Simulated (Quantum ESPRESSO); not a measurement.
Field gradients of Rb2NaYBr6 from a PBE PAW density (pw.x of a modified build of Quantum ESPRESSO, JTH datasets) with the all-electron reconstruction of Petrilli and co-workers. The input of pw.x:

```
&CONTROL
  calculation = 'scf'
  prefix = 'x'
  pseudo_dir = './pseudo'
  outdir = './out'
  tprnfor = .true.
/
&SYSTEM
  ibrav = 0
  nat = 10
  ntyp = 4
  ecutwfc = 60
  ecutrho = 240
  occupations = 'fixed'
  nbnd = 44
/
&ELECTRONS
  conv_thr = 1e-11
/
ATOMIC_SPECIES
Rb 85.468 Rb.GGA_PBE-JTH.UPF
Na 22.990 Na.GGA_PBE-JTH.UPF
Y 88.906 Y.GGA_PBE-JTH.UPF
Br 79.904 Br.GGA_PBE-JTH.UPF
CELL_PARAMETERS angstrom
    0.000000000000     5.765817300000     5.594555400000
    5.765817300000    -0.000000000000     5.594555400000
    5.765817300000     5.765817300000     0.000000000000
ATOMIC_POSITIONS crystal
Rb     0.750000000000     0.750000000000     0.750000000000
Rb     0.250000000000     0.250000000000     0.250000000000
Na     0.500000000000     0.500000000000     0.500000000000
Y     -0.000000000000    -0.000000000000    -0.000000000000
Br     0.757350020600     0.242649979400     0.242649979400
Br     0.242649979400     0.757350020600     0.757350020600
Br     0.242649979400     0.757350020600     0.242649979400
Br     0.757350020600     0.242649979400     0.757350020600
Br     0.246906177600     0.246906177600     0.753093822400
Br     0.753093822400     0.753093822400     0.246906177600
K_POINTS automatic
4 4 4 0 0 0
```
The cell was made here from a computed Materials Project entry: strained by -2 % along the cube axis and by +1 % across it, atoms relaxed (PBE without dispersion, pw.x of Quantum ESPRESSO, symmetry kept). The parent is Rb2NaYBr6 in Fm-3m; whether this form has been observed was not checked. Stability against distortions was not tested. The run has no spin polarisation.

Vzz is the sum of three terms, each taken along its main axis: the smooth valence density, the ions (nucleus and frozen core) with the augmentation charges of all other spheres, and the all-electron minus smooth density in the atom's own sphere. The split hangs on the datasets.  Cores are frozen. Against all-electron runs on small test molecules, this scheme's |Vzz| missed by −5 % on Br. Na, Y had no test against all-electron runs.

```csv
site,smooth valence density,ions and other spheres,own sphere,Vzz (a.u.)
Na (atom 3),-0.032,0.030,(withheld),(withheld)
Y (atom 4),-0.009,0.009,(withheld),(withheld)
"Br1 (atoms 5, 6, 7, 8)",-0.159,0.182,(withheld),(withheld)
"Br2 (atoms 9, 10)",-0.177,0.199,(withheld),(withheld)
```

**Question.** Some entries are withheld; supply them.

**Answer.** 
- Na (atom 3), own sphere: -0.037
- Na (atom 3), Vzz (a.u.): -0.039
- Y (atom 4), own sphere: -0.115
- Y (atom 4), Vzz (a.u.): -0.116
- Br1 (atoms 5, 6, 7, 8), own sphere: 0.926
- Br1 (atoms 5, 6, 7, 8), Vzz (a.u.): 0.950
- Br2 (atoms 9, 10), own sphere: 0.888
- Br2 (atoms 9, 10), Vzz (a.u.): 0.910
